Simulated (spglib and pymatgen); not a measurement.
# CeMnGe: a form to analyse

An unreduced description of a crystal follows.

```xyz
6
Lattice="4.0580 0.0000 0.0000 4.0580 4.0580 7.2269 0.0000 0.0000 7.2269" Properties=species:S:1:pos:R:3 pbc="T T T"
Ce     3.8711     2.1410     9.4176
Ce     1.8421     0.1120     6.9518
Ge     3.8711     2.1410     6.0379
Ge     1.8421     0.1120     3.1047
Mn     5.9001     2.1410     4.5713
Mn     3.8711     0.1120     4.5713
```

Q: What is the symmetry of this crystal? Give space group, standard cell and sites.

A: Tetragonal, point group 4/mmm, Pearson symbol tP6; the primitive cell holds 6 atoms. Sites, in one of the equivalent choices of origin:

Space group P4/nmm, origin choice 1 (No. 129); a = b = 4.0580 Å, c = 7.2269 Å, α = β = γ = 90.00°

```tsv
atom	site	symmetry	x	y	z
Ce	2c	4mm	0.0000	0.5000	0.3294
Mn	2a	-4m2	0.0000	0.0000	0.0000
Ge	2c	4mm	0.5000	0.0000	0.2029
```

Coordinates from mp-21399 of the Materials Project (computed, not measured). (spglib and pymatgen; tolerance 0.01 Å.)
